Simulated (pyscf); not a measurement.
Four-centre exchange: Cl–GeH(Cl)–Cl + water (H₂O) → HO–Ge(Cl)(Cl)–Cl + hydrogen (H₂)

Gas phase, singlet surface, charge 0. Bonds broken: Ge2–H5, O6–H7. Bonds formed: Ge2–O6, H5–H7. Optimised with ωB97X-D3(BJ)/def2-SVP in PySCF.

Transition state (Å):

```xyz
8

Cl    -1.3453     0.8210     1.7602
Ge    -0.8565    -0.3094    -0.0241
Cl    -0.0986    -2.1158     0.8230
Cl    -2.7861    -0.3922    -0.9473
H     -0.1139    -0.7222    -1.6196
O      0.3991     1.0193    -0.6107
H      0.3074     0.2443    -1.5138
H      0.2772     1.9789    -0.5181
```

One imaginary mode, 1527i cm⁻¹; descent along it reached the two sides named, in the forms told below.

```
bond    change  reactant side (Å)  saddle  product side
------  ------  -----------------  ------  ------------
Ge2–H5  breaks              1.512   1.808           3.7
O6–H7   breaks              0.967   1.194           2.6
Ge2–O6   forms                2.8   1.920         1.749
H5–H7    forms                3.1   1.060         0.760
```

Electronic energies relative to the separated reactants (kcal/mol):

```tsv
level	barrier	reaction energy	reverse barrier
ωB97X-D3(BJ)/def2-TZVP	42.2	-5.0	47.1
PBE/def2-TZVP	37.1	-3.3	40.4
r²SCAN/def2-TZVP	37.8	-5.8	43.6
B3LYP-D3(BJ)/def2-TZVP	41.7	-4.2	45.9
PBE0-D3(BJ)/def2-TZVP	39.7	-3.1	42.8
M06-2X/def2-TZVP	39.8	-8.4	48.2
ωB97M-D3(BJ)/def2-TZVP	42.6	-3.6	46.2
HF/def2-TZVP	61.6	-2.1	63.6
```

With ωB97M-D3(BJ)/def2-TZVP energies and thermal terms (ideal gas, 1 atm, RRHO with modes under 100 cm⁻¹ raised to 100, one conformer, R ln 2 for rigid chiral ones), in kcal/mol:

| T (K) | ΔH‡ | ΔG‡ | ΔH | ΔG |
|---|---|---|---|---|
| 298 | 40.3 | 50.6 | -6.6 | -5.5 |
| 600 | 40.5 | 61.1 | -5.4 | -4.8 |
| 900 | 41.3 | 71.2 | -4.4 | -4.7 |
| 1200 | 42.2 | 81.0 | -3.7 | -4.9 |

On the reactant side the descent ends in a complex (not fully relaxed), 5.7 kcal/mol under the separated species and 47.9 kcal/mol under the saddle at ωB97X-D3(BJ)/def2-TZVP. This is the saddle that the search found; another between the same sides may lie lower. Elements up to Kr have no core potential and no relativistic terms here.
